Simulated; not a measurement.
**KSrCeSbO6 (F-43m): converging the G0W0 gap**

Wanted: a G0W0 gap for KSrCeSbO6 (F-43m) that is converged in bands and cutoff, or an estimate of the limit.

Calculated with an electronic-structure code; G0W0 on PBE, plane waves, PAW; PAW set soft_1.

In doubt: one-shot GW on d or f shells is unsure, so the values of those runs are not to be relied on.

### Step 1. The starting structure

The structure is cubic, space group F-43m (No. 216). Conventional cell: a = 8.464 Å, b = 8.464 Å, c = 8.464 Å, α = 90.00°, β = 90.00°, γ = 90.00°. Nearest to K lie 12 O at 2.99 Å. Nearest to Sr lie 12 O at 2.99 Å. Nearest to Ce lie 6 O at 2.22 Å. Sb has 6 O at 2.01 Å nearest. O has 1 Sb at 2.01 Å and 1 Ce at 2.22 Å and 2 Sr at 2.99 Å and 2 K at 2.99 Å nearest. Farther neighbours and most contacts between anions are not listed.

The cell and positions are those that the Materials Project relaxed with its own functionals (PBE, PBE+U or r2SCAN), kept fixed. Spin-orbit coupling is left out unless a step names it.

### Step 2. 136 empty bands, screening to 54 eV

Now the one-shot GW correction: screening in the RPA, then the self-energy of the levels asked for. This step takes PAW set soft_1 files.

input.yaml

```yaml
crystal:
  lattice:
    - [0.0, 4.23216437, 4.23216437]
    - [4.23216437, 0.0, 4.23216437]
    - [4.23216437, 4.23216437, 0.0]
  atoms:
    - { symbol: K, position: [0.75, 0.75, 0.75] }
    - { symbol: Sr, position: [0.25, 0.25, 0.25] }
    - { symbol: Ce, position: [0.0, 0.0, 0.0] }
    - { symbol: Sb, position: [0.5, 0.5, 0.5] }
    - { symbol: O, position: [0.73740685, 0.26259315, 0.26259315] }
    - { symbol: O, position: [0.26259315, 0.73740685, 0.73740685] }
    - { symbol: O, position: [0.73740685, 0.73740685, 0.26259315] }
    - { symbol: O, position: [0.26259315, 0.26259315, 0.73740685] }
    - { symbol: O, position: [0.26259315, 0.73740685, 0.26259315] }
    - { symbol: O, position: [0.73740685, 0.26259315, 0.73740685] }
kpoints:
  mp_grid: { grid: [4, 4, 4] }
hamiltonian:
  xc: pbe
  pseudopotentials: { kind: paw, paw: { folder: soft_1 } }
scf:
  occupations: { method: fixed }
gw:
  n_empty_bands: 136
  ecut_chi: 54
  qp_bands: [v3, c3]
  qp_kpoints: band_edges
  screening: { model: contour_deformation }
```

Run with:

```
$ dft run input.yaml --threads 2 --pin off --max-ram 92160MiB --backend cuda --events-out ev --progress --plain --runs-dir out --devices 1 --max-vram 13GiB
```

Numbers of over 12 decimals in the logs are rounded to 6 here.

Log:

```text
GPUs: using 1 of 1 available (devices: 1).
Engine: dft, x86_64-unknown-linux-gnu
Pseudopotentials: kind: paw
Pseudopotential: K, paw, valence charge 9, recommended cutoff 420 eV (normal), soft_1/K.paw
Pseudopotential: Sr, paw, valence charge 10, recommended cutoff 420 eV (normal), soft_1/Sr.paw
Pseudopotential: Ce, paw, valence charge 12, recommended cutoff 420 eV (normal), soft_1/Ce.paw
Pseudopotential: Sb, paw, valence charge 15, recommended cutoff 420 eV (normal), soft_1/Sb.paw
Pseudopotential: O, paw, valence charge 6, recommended cutoff 420 eV (normal), soft_1/O.paw
Functional definition: PBE
  parameter kappa = 0.804
  parameter beta = 0.066725
  exchange = pbe_x(kappa = kappa, mu = beta*pi^2/3)
  correlation = pbe_c(beta = beta)
device memory: the entry about to start is reckoned to put 2.5 GiB on a device that reports 42.0 GiB free (of which the cap on the GPU budget leaves the run 13.0 GiB)
GPU FFT provider: cuFFT
GPU libraries: cuBLAS 13.8.2, cuFFT 12.4.0, cuSOLVER 12.3.4
Crystal: 10 atoms, lattice volume = 151.606 Å³
Basis set: ecut = 420 eV, 2975 PW (Γ)
Bands: 51, of which v1, the nominal top of the filled ones, is band 41 counted from 1 (40 counted from 0)
Symmetry: 24 space group operations
Space group: F-43m (ITA 216), of the structure as read, at distance tolerance 5.3e-5 Å
k-points: 8 of 64 (time reversal used)
Non-local potential: K, projectors of the file, l = 0: 3, l = 1: 2, l = 2: 2
Non-local potential: Sr, projectors of the file, l = 0: 3, l = 1: 2, l = 2: 2
Non-local potential: Ce, projectors of the file, l = 0: 3, l = 1: 2, l = 2: 2, l = 3: 3
Non-local potential: Sb, projectors of the file, l = 0: 2, l = 1: 2, l = 2: 2, l = 3: 1
Non-local potential: O, projectors of the file, l = 0: 2, l = 1: 2, l = 2: 1
PAW form: soft (Blöchl's): semilocal exchange-correlation on the pseudo side does not see the compensation charge
PAW one-centre angular grid: K, 110 points (default); XC on 64 Gauss nodes
PAW one-centre angular grid: Sr, 110 points (default); XC on 64 Gauss nodes
PAW one-centre angular grid: Ce, 590 points (default); XC on 64 Gauss nodes
PAW one-centre angular grid: Sb, 590 points (default); XC on 64 Gauss nodes
PAW one-centre angular grid: O, 110 points (default); XC on 64 Gauss nodes
Initial density: superposition of atomic densities (chi_scale 0.1, normalization cell, long waves kept (reshape's long-wave potential 0.01 eV rms))
Initial wavefunctions: pseudopotential atomic-orbital guess
GPU buffer pool allocated for 91125 grid points (all kernels)
GPU transforms: local potential and band sums: pruned to the plane-wave sphere, on 45×45×45
Functional: x = pbe(κ = 0.804, μ = 0.219515), c = pbe(β = 0.066725)
SCF iter   1: F=—  HF=-21561.886313 eV  |F-HF|=—  |Δ(HF+E_count)|=         —  Δρ=1.80e-1  dr2=9.85e1  ethr=3.10e-3  ⟨swp⟩=4.9  Hψ=1569  notcnv=0  defer=50
preconditioner: auto → Resta (q_TF=auto, 2.463 Å⁻¹)  ε∞=5.4  [insulator: Δε(μ)=0.000 eV  Ē_g=12.548 eV  n_scr=50 (ndim 8)  ℏωp=26.3 eV  f_vac=0.000  ε∞_Penn≈5.4]
SCF iter   2: F=—  HF=-21570.936047 eV  |F-HF|=—  |Δ(HF+E_count)|=    9.05e0  Δρ=1.49e-1  dr2=3.72e1  ethr=3.10e-3  ⟨swp⟩=6.0  Hψ=1440  notcnv=0  defer=55
SCF iter   3: F=—  HF=-21560.753049 eV  |F-HF|=—  |Δ(HF+E_count)|=    1.02e1  Δρ=8.67e-2  dr2=1.30e1  ethr=3.10e-3  ⟨swp⟩=3.8  Hψ=974  notcnv=0  defer=46
SCF iter   4: F=—  HF=-21556.562992 eV  |F-HF|=—  |Δ(HF+E_count)|=    4.19e0  Δρ=4.46e-2  dr2=5.65e0  ethr=3.10e-3  ⟨swp⟩=4.5  Hψ=1284  notcnv=0  defer=35
SCF iter   5: F=—  HF=-21556.311510 eV  |F-HF|=—  |Δ(HF+E_count)|=   2.51e-1  Δρ=3.51e-2  dr2=3.08e0  ethr=3.10e-3  ⟨swp⟩=2.1  Hψ=583  notcnv=0  defer=26
SCF iter   6: F=—  HF=-21556.120390 eV  |F-HF|=—  |Δ(HF+E_count)|=   1.91e-1  Δρ=1.29e-2  dr2=3.46e-1  ethr=3.10e-3  ⟨swp⟩=2.9  Hψ=597  notcnv=0  defer=40
SCF iter   7: F=—  HF=-21556.068993 eV  |F-HF|=—  |Δ(HF+E_count)|=   5.14e-2  Δρ=8.89e-4  dr2=1.22e-3  ethr=4.23e-4  ⟨swp⟩=2.6  Hψ=493  notcnv=0  defer=42
SCF iter   8: F=—  HF=-21556.069488 eV  |F-HF|=—  |Δ(HF+E_count)|=   4.95e-4  Δρ=1.81e-3  dr2=7.01e-3  ethr=1.49e-6  ⟨swp⟩=2.6  Hψ=753  notcnv=0  defer=55
SCF iter   9: F=—  HF=-21556.068618 eV  |F-HF|=—  |Δ(HF+E_count)|=   8.70e-4  Δρ=3.29e-4  dr2=2.19e-4  ethr=1.49e-6  ⟨swp⟩=2.5  Hψ=737  notcnv=0  defer=55
SCF iter  10: F=—  HF=-21556.068587 eV  |F-HF|=—  |Δ(HF+E_count)|=   3.10e-5  Δρ=5.44e-5  dr2=4.68e-6  ethr=2.67e-7  ⟨swp⟩=2.1  Hψ=444  notcnv=0  defer=56
SCF iter  11: F=—  HF=-21556.068587 eV  |F-HF|=—  |Δ(HF+E_count)|=   3.81e-7  Δρ=3.40e-5  dr2=2.63e-6  ethr=5.70e-9  ⟨swp⟩=2.1  Hψ=630  notcnv=0  defer=23
SCF iter  12: F=—  HF=-21556.068586 eV  |F-HF|=—  |Δ(HF+E_count)|=   3.39e-7  Δρ=1.77e-5  dr2=6.63e-7  ethr=3.21e-9  ⟨swp⟩=1.0  Hψ=386  notcnv=0  defer=23
SCF iter  13: F=-21556.068586 eV  HF=-21556.068586 eV  |F-HF|=3.07e-8  |Δ(HF+E_count)|=   1.09e-7  Δρ=3.73e-6  dr2=2.94e-8  ethr=1.22e-10  ⟨swp⟩=12.9  Hψ=1869  notcnv=0
SCF 1 converged in 13 iterations: F = -21556.068586 eV  dr2 = 2.94e-8
  greatest PAW one-centre occupation: 0.998 electrons in one spin orbital (limit 2), on the Sb atom at site 3 (counted from 0), in its partial waves of l = 2
[...]
E_local      = -5322.763501  (includes V_loc(G=0)·N_el)
  E_nonlocal   = 1051.234005
  E_hartree    = 1966.262578
  E_xc         = -989.174544
  E_vxc        = -1136.824905  (∫ρ·V_xc dr)
  E_paw        = -14570.810032  (= ΣΔE_a)
  E_vpaw       = -777.370692  (= ΣTr[D̂ρ^β])
  E_aug_tail   = 0.004714  (compensation charges beyond the density's cutoff)
  E_ewald      = -5595.671594
  E_smearing   = -0.000000  (= −TS)
  E_closure    = -0.000000  (closes the sum)
  Σ components = -21556.068586   (vs F -21556.068586, Δ=0.00e0)
--- Band table (eV; the first three rows and the last of 8) ---
  k-point 0: bands = [... 37 lower, 6.7820, 7.8658, 7.8658, 7.8658, 9.7886, 10.0833, 10.0833, 10.0833, ... 6 higher]
  k-point 1: bands = [... 37 lower, 6.9102, 7.6604, 7.6604, 7.6878, 9.7933, 10.0573, 10.0573, 10.1180, ... 6 higher]
  k-point 2: bands = [... 37 lower, 7.1566, 7.3938, 7.4216, 7.4216, 9.7963, 9.9756, 10.0370, 10.0370, ... 6 higher]
  k-point 7: bands = [... 37 lower, 6.7711, 6.8237, 7.4473, 7.5346, 9.8003, 10.0292, 10.0610, 10.0627, ... 6 higher]
--- G₀W₀: contour deformation, 6 samples at zero and on the imaginary axis and 1 off it, 64 q-points, 136 empty bands' worth ---
  eigenvalues of the whole cell's RPA ε∞ on this k-mesh (on a slab, of 1 + 4πα/V) = 4.5735, 4.5735, 4.5735; static W/v taken at q = 0 is 0.218651
  bands read: the sum over 177 bands ends inside a degenerate multiplet in 2 slots, whose members it reads at an even weight; the widest, k=0: bands 177 to 179 (counted from 1) at 1/3 each
  gw.qp_kpoints: band_edges: 8 of 8 stored k-points solved, in 1 pass; an edge of the gap read off the rows below is read off those points alone
  `?` marks the rows in doubt; gw_qp.tsv's column doubts and the gw_qp event give each row's grounds
    ik  band        ε_KS         Σx   Σc(E_QP)       V_xc       Z   E_QP_lin       E_QP  E_QP is
     0    39      7.8658   -25.9665     5.1275   -20.6264  0.7237     7.6522     7.6532  root
     0    40      7.8658   -25.9665     5.1275   -20.6264  0.7237     7.6522     7.6532  root
     0    41      7.8658   -25.9665     5.1275   -20.6264  0.7237     7.6522     7.6532  root
     0    42      9.7886   -22.5443   -12.2507   -37.4809  0.5871    13.0231    12.4745  root ?
     0    43     10.0833   -23.6980   -11.3056   -37.6596  0.5903    13.2530    12.7393  root ?
     0    44     10.0833   -23.6980   -11.3056   -37.6596  0.5903    13.2530    12.7393  root ?
     1    39      7.6604   -25.6297     5.0366   -20.3726  0.7224     7.4388     7.4400  root
     1    40      7.6604   -25.6297     5.0366   -20.3726  0.7224     7.4388     7.4400  root
     1    41      7.6878   -25.8347     5.0111   -20.6365  0.7196     7.4998     7.5007  root
     1    42      9.7933   -22.5854   -12.2701   -37.5425  0.5865    13.0307    12.4802  root ?
     1    43     10.0573   -23.6484   -11.3754   -37.6948  0.5910    13.2471    12.7283  root ?
     1    44     10.0573   -23.6484   -11.3754   -37.6948  0.5910    13.2471    12.7283  root ?
     2    39      7.3938   -25.7235     4.9306   -20.6339  0.7103     7.2341     7.2348  root
     2    40      7.4216   -25.5989     4.7720   -20.6603  0.7265     7.2544     7.2551  root
     2    41      7.4216   -25.5989     4.7720   -20.6603  0.7265     7.2544     7.2551  root
     2    42      9.7963   -22.6031   -12.2872   -37.5776  0.5862    13.0353    12.4836  root ?
     2    43      9.9756   -24.0078   -10.1140   -36.8850  0.6192    13.2046    12.7389  root ?
     2    44     10.0370   -23.6334   -11.4206   -37.7369  0.5915    13.2425    12.7199  root ?
     3    39      7.4743   -25.4266     4.9978   -20.2026  0.7191     7.2469     7.2482  root
     3    40      7.4743   -25.4266     4.9978   -20.2026  0.7191     7.2469     7.2482  root
     3    41      7.8459   -25.9094     5.1232   -20.5697  0.7235     7.6283     7.6294  root
     3    42      9.7950   -22.5997   -12.2791   -37.5661  0.5863    13.0334    12.4822  root ?
     3    43     10.0593   -23.6392   -11.3111   -37.6170  0.5917    13.2408    12.7260  root ?
     3    44     10.0593   -23.6392   -11.3111   -37.6170  0.5917    13.2408    12.7260  root ?
     4    39      7.1726   -25.3478     4.8816   -20.2672  0.7160     6.9725     6.9736  root
     4    40      7.2046   -25.2622     4.7941   -20.2659  0.7239     7.0014     7.0025  root
     4    41      7.6772   -25.7383     5.0309   -20.5001  0.7218     7.4688     7.4698  root
     4    42      9.7987   -22.6270   -12.2975   -37.6122  0.5859    13.0390    12.4864  root ?
     4    43     10.0278   -23.6825   -11.2543   -37.6316  0.5952    13.2392    12.7227  root ?
     4    44     10.0443   -23.6533   -11.3837   -37.7169  0.5917    13.2447    12.7241  root ?
     5    39      7.3883   -25.6012     4.7167   -20.7396  0.7252     7.2429     7.2434  root
     5    40      7.4876   -25.3409     5.0204   -20.0725  0.7224     7.2380     7.2396  root
     5    41      7.4879   -25.6077     4.9748   -20.4376  0.7157     7.2915     7.2925  root
     5    42      9.7977   -22.6213   -12.2905   -37.5994  0.5860    13.0374    12.4853  root ?
     5    43     10.0244   -23.6425   -11.2880   -37.6265  0.5951    13.2384    12.7204  root ?
     5    44     10.0753   -23.6653   -11.2991   -37.6220  0.5908    13.2460    12.7328  root ?
     6    39      6.8987   -25.1709     4.8308   -20.1406  0.7147     6.6980     6.6992  root
     6    40      6.8987   -25.1709     4.8308   -20.1406  0.7147     6.6980     6.6992  root
     6    41      7.8260   -25.8549     5.1194   -20.5155  0.7232     7.6048     7.6060  root
     6    42      9.7992   -22.6271   -12.3011   -37.6161  0.5858    13.0400    12.4871  root ?
     6    43     10.0188   -23.6495   -11.3614   -37.7055  0.5935    13.2348    12.7133  root ?
     6    44     10.0188   -23.6495   -11.3614   -37.7055  0.5935    13.2348    12.7133  root ?
     7    39      6.8237   -24.9529     4.9858   -19.6811  0.7153     6.5351     6.5377  root
     7    40      7.4473   -25.3753     4.9852   -20.1508  0.7222     7.2065     7.2080  root
     7    41      7.5346   -25.5669     5.0318   -20.3134  0.7190     7.3116     7.3129  root
     7    42      9.8003   -22.6404   -12.3057   -37.6341  0.5857    13.0415    12.4883  root ?
     7    43     10.0292   -23.5910   -11.3814   -37.6553  0.5924    13.2324    12.7122  root ?
     7    44     10.0610   -23.7060   -11.3822   -37.7645  0.5911    13.2582    12.7374  root ?
[key lines of the parts left out:]
SCF converged after 13 iterations
Free energy (F): -21556.068586 eV
Fermi energy:    7.865832 eV
```

Run time: 12 s. Hardware: 1 × NVIDIA H100 80GB HBM3 (shared by 6 runs) with 2 threads of AMD EPYC 7R13 (Zen 3), shared host; peak memory 1.2 GiB; 15 s of CPU time.

This step gave:

```
bands summed                                 : 177
RPA ε∞ on this mesh (eigenvalues)            : 4.573, 4.573, 4.573
plane waves in the screening matrix          : 137
q-points in the mesh                         : 64
G0W0 gap on the mesh                         : 4.821 eV
k of the valence top                         : 0, 0, 0
k of the conduction bottom                   : 0, 0, 0
starting gap on the mesh                     : 1.923 eV
Z at the valence top                         : 0.7237
Z at the conduction bottom                   : 0.5871
least direct G0W0 gap on the computed points : 4.821 eV
```

The gap on the mesh goes from 1.92 eV to 4.82 eV, a correction of +2.90 eV. The program marks an edge row as in doubt. Between the two edge states, bare exchange in place of the xc potential would open the gap by 20.28 eV, and correlation takes back 17.38 eV.

### Step 3. 386 empty bands, screening to 108 eV

Bands and screening cutoff are moved together, since each hides the error of the other.

Changes to input.yaml since step 2:

```diff
@@ -24,4 +24,4 @@
 gw:
-  n_empty_bands: 136
-  ecut_chi: 54
+  n_empty_bands: 386
+  ecut_chi: 108
   qp_bands: [v3, c3]
```

Log:

```text
GPUs: using 1 of 1 available (devices: 1).
[...]
GPU FFT provider: cuFFT
GPU libraries: cuBLAS 13.8.2, cuFFT 12.4.0, cuSOLVER 12.3.4
Crystal: 10 atoms, lattice volume = 151.606 Å³
Basis set: ecut = 420 eV, 2975 PW (Γ)
Bands: 51, of which v1, the nominal top of the filled ones, is band 41 counted from 1 (40 counted from 0)
Symmetry: 24 space group operations
[...]
k-points: 8 of 64 (time reversal used)
[...]
GPU buffer pool allocated for 91125 grid points (all kernels)
[...]
SCF iter   1: F=—  HF=-21561.886313 eV  |F-HF|=—  |Δ(HF+E_count)|=         —  Δρ=1.80e-1  dr2=9.85e1  ethr=3.10e-3  ⟨swp⟩=4.9  Hψ=1569  notcnv=0  defer=50
[...]
SCF iter  13: F=-21556.068586 eV  HF=-21556.068586 eV  |F-HF|=3.07e-8  |Δ(HF+E_count)|=   1.09e-7  Δρ=3.73e-6  dr2=2.94e-8  ethr=1.22e-10  ⟨swp⟩=12.9  Hψ=1869  notcnv=0
SCF 1 converged in 13 iterations: F = -21556.068586 eV  dr2 = 2.94e-8
[...]
NSCF: frozen V_eff on 8 k-points
[...]
G₀W₀ screening: q 1/8
[... further progress lines ...]
[...]
SCF converged after 13 iterations
Free energy (F): -21556.068586 eV
[...]
Internal energy: -21556.068586 eV  (E = F + TS)
E sigma→0 (E₀):  -21556.068586 eV
Fermi energy:    7.865832 eV
[...]
--- Band table (eV; the first three rows and the last of 8) ---
  k-point 0: bands = [... 37 lower, 6.7820, 7.8658, 7.8658, 7.8658, 9.7886, 10.0833, 10.0833, 10.0833, ... 6 higher]
[...]
0    43     10.0833   -23.6980   -11.8213   -37.6596  0.5751    12.5416    12.2236  root ?
     0    44     10.0833   -23.6980   -11.8213   -37.6596  0.5751    12.5416    12.2236  root ?
     1    39      7.6604   -25.6297     4.8052   -20.3726  0.7153     7.2032     7.2086  root
     1    40      7.6604   -25.6297     4.8052   -20.3726  0.7153     7.2032     7.2086  root
     1    41      7.6878   -25.8347     4.7796   -20.6365  0.7123     7.2646     7.2691  root
     1    42      9.7933   -22.5854   -12.7843   -37.5425  0.5722    12.3125    11.9661  root ?
     1    43     10.0573   -23.6484   -11.8929   -37.6948  0.5758    12.5325    12.2108  root ?
     1    44     10.0573   -23.6484   -11.8929   -37.6948  0.5758    12.5325    12.2108  root ?
     2    39      7.3938   -25.7235     4.6979   -20.6339  0.7033     6.9977     7.0021  root
     2    40      7.4216   -25.5989     4.5131   -20.6603  0.7193     6.9914     6.9961  root
[...]
2    42      9.7963   -22.6031   -12.8014   -37.5776  0.5718    12.3166    11.9694  root ?
     2    43      9.9756   -24.0078   -10.6763   -36.8850  0.6039    12.4958    12.1766  root ?
[...]
6    41      7.8260   -25.8549     4.8928   -20.5155  0.7160     7.3743     7.3794  root
[...]
6    44     10.0188   -23.6495   -11.8833   -37.7055  0.5783    12.5170    12.1915  root ?
     7    39      6.8237   -24.9529     4.7538   -19.6811  0.7087     6.2962     6.3058  root
     7    40      7.4473   -25.3753     4.7514   -20.1508  0.7152     6.9680     6.9742  root
     7    41      7.5346   -25.5669     4.8013   -20.3134  0.7119     7.0767     7.0824  root
     7    42      9.8003   -22.6404   -12.8202   -37.6341  0.5713    12.3219    11.9738  root ?
     7    43     10.0292   -23.5910   -11.9008   -37.6553  0.5773    12.5160    12.1928  root ?
     7    44     10.0610   -23.7060   -11.9014   -37.7645  0.5759    12.5418    12.2181  root ?
```

Run time: 32 s. Hardware: 1 × NVIDIA H100 80GB HBM3 (shared by 6 runs) with 2 threads; peak memory 1.6 GiB; 48 s of CPU time.

Numbers from this step:

- bands summed: 427
- RPA ε∞ on this mesh (eigenvalues): 4.541, 4.541, 4.541
- plane waves in the screening matrix: 387
- q-points in the mesh: 64
- G0W0 gap on the mesh: 4.536 eV
- k of the valence top: 0, 0, 0
- k of the conduction bottom: 0, 0, 0
- starting gap on the mesh: 1.923 eV
- Z at the valence top: 0.7163
- Z at the conduction bottom: 0.5727
- least direct G0W0 gap on the computed points: 4.536 eV

Against the run with 4×4×4 mesh, 136 empty bands, screening to 54 eV, PAW set soft_1 files, the gap moves by −0.29 eV.

### Step 4. 831 empty bands, screening to 180 eV

Changes to input.yaml since step 3:

```diff
@@ -24,4 +24,4 @@
 gw:
-  n_empty_bands: 386
-  ecut_chi: 108
+  n_empty_bands: 831
+  ecut_chi: 180.0
   qp_bands: [v3, c3]
```

Log:

```text
GPUs: using 1 of 1 available (devices: 1).
[...]
GPU FFT provider: cuFFT
GPU libraries: cuBLAS 13.8.2, cuFFT 12.4.0, cuSOLVER 12.3.4
Crystal: 10 atoms, lattice volume = 151.606 Å³
Basis set: ecut = 420 eV, 2975 PW (Γ)
Bands: 51, of which v1, the nominal top of the filled ones, is band 41 counted from 1 (40 counted from 0)
Symmetry: 24 space group operations
[...]
k-points: 8 of 64 (time reversal used)
[...]
7    40      7.4473   -25.3753     4.5377   -20.1508  0.7111     6.7467     6.7604  root
     7    41      7.5346   -25.5669     4.5880   -20.3134  0.7078     6.8561     6.8691  root
     7    42      9.8003   -22.6404   -13.1283   -37.6341  0.5644    12.0334    11.6658  root ?
     7    43     10.0292   -23.5910   -12.2142   -37.6553  0.5697    12.2177    11.8794  root ?
     7    44     10.0610   -23.7060   -12.2210   -37.7645  0.5682    12.2424    11.8985  root ?
[key lines of the parts left out:]
SCF converged after 13 iterations
Free energy (F): -21556.068586 eV
Fermi energy:    7.865832 eV
```

The job ended after 86 s (1 × NVIDIA H100 80GB HBM3 (shared by 6 runs) with 2 threads; peak memory 2.6 GiB; 2.3 min of CPU time).

Numbers from this step:

```yaml
bands_summed: 872
rpa_eps_infinity_on_this_mesh_eigenvalues: 4.517, 4.517, 4.517
plane_waves_in_the_screening_matrix: 869
g0w0_gap_on_the_mesh: 4.454 eV
k_of_the_valence_top: 0, 0, 0
k_of_the_conduction_bottom: 0, 0, 0
starting_gap_on_the_mesh: 1.923 eV
least_direct_g0w0_gap_on_the_computed_points: 4.454 eV
```

Against the run with 4×4×4 mesh, 386 empty bands, screening to 108 eV, PAW set soft_1 files, the gap moves by −0.08 eV.

(Part 1 of 2 ends here.)

[Paths, hosts, dates, memory and timing lines, banners, echoed tables and standing remarks are left out of the program output.]

[Logs are printed without paths, hosts, clocks, repeated set-up lines and the standing remarks that a program may print on its own settings, such as how far it seeks lower states.]

[Runs of the session that timed out or met a known fault of the program may be left out.]

[Cells called generated may have been cut or substituted from an entry of the Crystallography Open Database or the Materials Project.]

[Hosts, paths, dates, database ids (printed as entryN), source tags and the programs' standing remarks are cut or masked in the printed files.]
